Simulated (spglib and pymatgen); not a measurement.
## Tb$_{2}$Pr in R3m

```cif
data_Pr3Tb6
_chemical_formula_sum 'Tb6 Pr3'
_space_group_name_H-M_alt 'R3m :H'
_space_group_IT_number 160
_space_group_name_Hall 'R 3 -2"'
_cell_length_a 3.65680
_cell_length_b 3.65680
_cell_length_c 26.16984
_cell_angle_alpha 90.000
_cell_angle_beta 90.000
_cell_angle_gamma 120.000
loop_
_atom_site_label
_atom_site_type_symbol
_atom_site_symmetry_multiplicity
_atom_site_Wyckoff_symbol
_atom_site_fract_x
_atom_site_fract_y
_atom_site_fract_z
_atom_site_occupancy
Tb1 Tb 3 a 0.00000 0.00000 0.22376 1
Tb2 Tb 3 a 0.00000 0.00000 0.99799 1
Pr1 Pr 3 a 0.00000 0.00000 0.77825 1
```

Task: Describe the stacking of atomic layers parallel to (012) and the surface mesh of an ideal cut.

Result: Surface mesh 3.657 Å × 8.975 Å, angle 90.0°, area 32.82 Å². The stacking repeats (up to a lateral shift) every 3.078 Å. Layers (atoms within 0.1 Å grouped), per mesh:

```csv
layer,height (Å),atoms,gap to next (Å)
1,0.00,Tb,0.34
2,0.34,Pr,1.35
3,1.69,Tb,1.39
```

Structure: Materials Project mp-1217681, relaxed with DFT. By spglib and pymatgen, symprec 0.01 Å.
